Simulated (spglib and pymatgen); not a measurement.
Simulated powder pattern, Fe Kα, λ = 1.93735 Å (kinematic, ideal powder, no thermal factors, no anomalous dispersion; the 14 strongest lines at most, above 1 %, up to 2θ = 90°):

```tsv
2θ (°)	I/Imax (%)
27.46	47
39.22	38
48.54	100
56.67	48
64.10	19
71.08	14
84.32	33
```

Q: Pick the candidate that matches the pattern.
A) ZrSi, Cmcm (No. 63), a = 3.7714 Å, b = 9.9472 Å, c = 3.7568 Å, α = β = γ = 90.00°
B) ZrAl3, Pm-3m (No. 221), a = b = c = 4.0820 Å, α = β = γ = 90.00°
C) ZrS2, P-3m1 (No. 164), a = b = 3.6914 Å, c = 6.0411 Å, α = β = 90.00°, γ = 120.00°
D) Zr2Al, P6₃/mmc (No. 194), a = b = 4.8998 Å, c = 5.9357 Å, α = β = 90.00°, γ = 120.00°

A: B, ZrAl3, Pm-3m (No. 221), a = b = c = 4.0820 Å, α = β = γ = 90.00°

Other candidates: Zr2Al, DFT-relaxed, Materials Project mp-2557; ZrSi, DFT-relaxed, Materials Project mp-11322; ZrS2, DFT-relaxed, Materials Project mp-1186.

Coordinates from mp-569775 of the Materials Project (computed, not measured). By spglib and pymatgen, symprec 0.01 Å.
